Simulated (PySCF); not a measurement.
Gas-phase reaction: 2 SiH3 + 4 SiF3 ⇌ 3 SiF4 + c-Si3H6

Energies from PySCF, thermal terms from the rigid-rotor harmonic-oscillator model, ideal gas at 1 bar. † marks an energy on the PBE0/def2-TZVP geometry and frequencies; other levels use their own. MP2 freezes the core. 6-31G* has spherical d functions here. Open shells (unrestricted): SiH3 (multiplicity 2), SiF3 (multiplicity 2); the rest are closed-shell singlets. B3LYP is the form with VWN-RPA correlation. c-Si3H6: computed as isolated molecules; such fragments, hydroxides, amides, oligomers or adducts are transient or little studied in the gas. MP2 isn't extrapolated to the basis-set limit.

PBE0/def2-QZVP† gives ΔH°(298 K) = -916 kJ.

What do B3LYP/6-31G*, HF/6-31G*, MP2/def2-SVP† give?

B3LYP/6-31G*: -916 kJ; HF/6-31G*: -749 kJ; MP2/def2-SVP†: -925 kJ. For scale, ΔH°(298 K) is -916 kJ at this level, -987 kJ at ωB97M-V/def2-TZVP†, and runs from -1033 to -703 kJ over the 20 levels computed.
